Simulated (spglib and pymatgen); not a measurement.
A powder of CeSnPd is hexagonal.

Simulated powder pattern, Fe Kα, λ = 1.93735 Å (kinematic, ideal powder, no thermal factors, no anomalous dispersion; the 18 strongest lines at most, above 1 %, up to 2θ = 90°):

```tsv
2θ (°)	I/Imax (%)
34.41	5.6
40.54	97
44.26	100
46.07	51
52.67	31
54.20	27
55.62	29
61.63	4.3
64.44	10
67.06	1.8
71.18	15
72.53	3.8
75.02	25
80.15	19
80.27	2.3
85.33	6.5
86.55	32
87.72	3.4
```

Question: Index the lines and give the lattice centring and cell parameters.

Answer: Centring P, a = b = 7.5637 Å, c = 4.1527 Å, α = β = 90.00°, γ = 120.00°. Lines: 34.41° (2 0 -2 0), 40.54° (1 1 -2 1), 44.26° (2 0 -2 1), 46.07° (2 1 -3 0), 52.67° (3 0 -3 0), 54.20° (2 1 -3 1), 55.62° (0002), 61.63° (2 2 -4 0), 64.44° (3 1 -4 0), 67.06° (2 0 -2 2), 71.18° (3 1 -4 1), 72.53° (4 0 -4 0), 75.02° (2 1 -3 2), 80.15° (3 0 -3 2), 80.27° (3 2 -5 0), 85.33° (4 1 -5 0), 86.55° (3 2 -5 1), 87.72° (2 2 -4 2). The structure behind the pattern has space group P-62m (No. 189); the lines alone need not fix it.

The structure is the DFT-relaxed one (GGA, GGA+U or r2SCAN) of Materials Project entry mp-19766. By spglib and pymatgen, symprec 0.01 Å.
